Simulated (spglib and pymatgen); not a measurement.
Space group I4₁md (No. 109); a = b = 4.376 Å, c = 14.743 Å, α = β = γ = 90.00°

```tsv
atom	site	symmetry	x	y	z
La	4a	2mm.	0.0000	0.0000	0.2502
Al	4a	2mm.	0.0000	0.0000	0.6672
Ge	4a	2mm.	0.0000	0.0000	0.8341
```

In the conventional cell, repeated periodically, the La atom at (0.0000, 0.0000, 0.2502) of the first cell is replaced by Sc; no atom relaxes.

### Question
Give the symmetry of the changed crystal and its independent sites.

### Answer
Orthorhombic, point group mm2 (order 4, from 8), Pearson symbol oP12. (No energy is implied.) Sites in one of the equivalent settings:

Space group Pmm2 (No. 25); a = b = 4.376 Å, c = 14.743 Å, α = β = γ = 90.00°

| atom | site | symmetry | x | y | z |
|---|---|---|---|---|---|
| La | 1c | mm2 | 0.5000 | 0.0000 | 0.0002 |
| La | 1d | mm2 | 0.5000 | 0.5000 | 0.7502 |
| Al | 1b | mm2 | 0.0000 | 0.5000 | 0.9172 |
| Al | 1d | mm2 | 0.5000 | 0.5000 | 0.1672 |
| Ge | 1b | mm2 | 0.0000 | 0.5000 | 0.0841 |
| Ge | 1a | mm2 | 0.0000 | 0.0000 | 0.8341 |
| La | 1b | mm2 | 0.0000 | 0.5000 | 0.5002 |
| Sc | 1a | mm2 | 0.0000 | 0.0000 | 0.2502 |
| Al | 1c | mm2 | 0.5000 | 0.0000 | 0.4172 |
| Al | 1a | mm2 | 0.0000 | 0.0000 | 0.6672 |
| Ge | 1c | mm2 | 0.5000 | 0.0000 | 0.5841 |
| Ge | 1d | mm2 | 0.5000 | 0.5000 | 0.3341 |

Structure: Materials Project mp-11511, relaxed with DFT. Worked out with spglib and pymatgen to 0.01 Å.
